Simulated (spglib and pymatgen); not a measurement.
## Tb2Co3Si5 in C2/c

```cif
data_Co12Si20Tb8
_chemical_formula_sum 'Tb8 Co12 Si20'
_space_group_name_H-M_alt 'C2/c'
_space_group_IT_number 15
_space_group_name_Hall '-C 2yc'
_cell_length_a 10.81810
_cell_length_b 11.48042
_cell_length_c 5.52670
_cell_angle_alpha 90.000
_cell_angle_beta 118.690
_cell_angle_gamma 90.000
loop_
_space_group_symop_operation_xyz
  'x, y, z'
  '-x, -y, -z'
  '-x, y, -z+1/2'
  'x, -y, z+1/2'
  'x+1/2, y+1/2, z'
  '-x+1/2, -y+1/2, -z'
  '-x+1/2, y+1/2, -z+1/2'
  'x+1/2, -y+1/2, z+1/2'
loop_
_atom_site_label
_atom_site_type_symbol
_atom_site_symmetry_multiplicity
_atom_site_Wyckoff_symbol
_atom_site_fract_x
_atom_site_fract_y
_atom_site_fract_z
_atom_site_occupancy
Tb1 Tb 8 f 0.26606 0.13553 0.26308 1
Co1 Co 8 f 0.09889 0.36211 0.12632 1
Co2 Co 4 e 0.00000 0.00389 0.25000 1
Si1 Si 4 e 0.00000 0.23000 0.75000 1
Si2 Si 4 e 0.00000 0.51145 0.25000 1
Si3 Si 4 e 0.00000 0.21470 0.25000 1
Si4 Si 8 f 0.16213 0.09956 0.66419 1
```

Task: How many optical modes are there at Γ, of which symmetry, and which show in IR and Raman spectra?

Result: Point group 2/m, 20 atoms in the primitive cell, 60 modes. Γ = 13Ag + 17Bg + 13Au + 17Bu. Acoustic: Au + 2Bu. IR active: 12Au + 15Bu. Raman active: 13Ag + 17Bg. Silent: none. (Labels as in phonopy's character tables, standard setting.)

The structure is the DFT-relaxed one (GGA, GGA+U or r2SCAN) of Materials Project entry mp-10318. Worked out with spglib and pymatgen to 0.01 Å.
